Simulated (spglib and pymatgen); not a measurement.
LaNdAl4: cubic, a = 8.0773 Å, b = 8.0773 Å, c = 8.0773 Å, α = 90.00°, β = 90.00°, γ = 90.00°.

Q: Give the spacings of the planes (130) and (-1 3 2) and the angle between them.

A: d(130) = 2.554 Å, d(-1 3 2) = 2.159 Å, angle between normals 47.5°; both lie in the zone [3 -1 3].

Q: Compute d for (223) and (302) and their interplanar angle.

A: d(223) = 1.959 Å, d(302) = 2.240 Å, angle between normals 36.2°; both lie in the zone [4 5 -6].

Q: Compute d for (1 -2 1) and (310) and their interplanar angle.

A: d(1 -2 1) = 3.298 Å, d(310) = 2.554 Å, angle between normals 82.6°; both lie in the zone [-1 3 7].

Structure: Materials Project mp-1222785, relaxed with DFT. Worked out with spglib and pymatgen to 0.01 Å.
